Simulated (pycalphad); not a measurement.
**Effect of Zn content in Al-Sn-Zn**

All values are pycalphad results on the COST 507 light-alloy database (1999) (1 atm), not direct measurements. These are 1990s assessments: newer ones move some temperatures and phases. Amounts are mole fractions of atoms.

**Question.** One of these alloys has its liquidus at 874 K, its solidus at 476 K, and holds FCC_A1 0.87, BCT_A5 0.11, HCP_ZN 0.02 at 375 K. Which?
A) Al-11.09Sn-3.94Zn (at.%)
B) Al-11.09Sn-1.97Zn (at.%)
C) Al-11.09Sn-0.66Zn (at.%)
D) Al-11.09Sn-1.32Zn (at.%)

**Answer.** A, Al-11.09Sn-3.94Zn (at.%). The others: Al-11.09Sn-0.66Zn (at.%), liquidus 883, solidus 497; Al-11.09Sn-1.32Zn (at.%), liquidus 881, solidus 492; Al-11.09Sn-1.97Zn (at.%), liquidus 879, solidus 488

FCC_A1 is fcc; HCP_ZN is hcp (Zn); BCT_A5 is bct (Sn).
